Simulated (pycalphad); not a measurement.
Source of the numbers: pycalphad with the COST 507 light-alloy database (1999); pressure 1 atm. The database dates from 1999; later assessments differ in places, in temperatures and in the compounds included. Amounts are mole fractions of atoms.

Q: Compare equilibrium and Scheil-Gulliver solidification of Al-88.4Zr (at.%).

A: Both start at the liquidus, 1700 °C. In full equilibrium the last liquid goes at 1543 °C (range 157 K), and at 1477 °C the alloy holds BCC_A2. With no diffusion in the solid (Scheil-Gulliver, steps of 4 K) the liquid lasts to an invariant point at 1376 °C (range 324 K), where the last 0.11 of it freezes; the solid then holds BCC_A2 0.95, AL3ZR5 0.05.

```tsv
last step ahead of the change, T (°C)	liquid left there	liquid composition there (at.%)	solids forming below it
1700	1.00	88.4 Zr	BCC_A2
1376	0.11	70.2 Zr	AL3ZR5 + BCC_A2
```
Solids once formed stay as they are in this model, so peritectic reactions do not proceed; the changes are located to one step.

BCC_A2 is bcc.
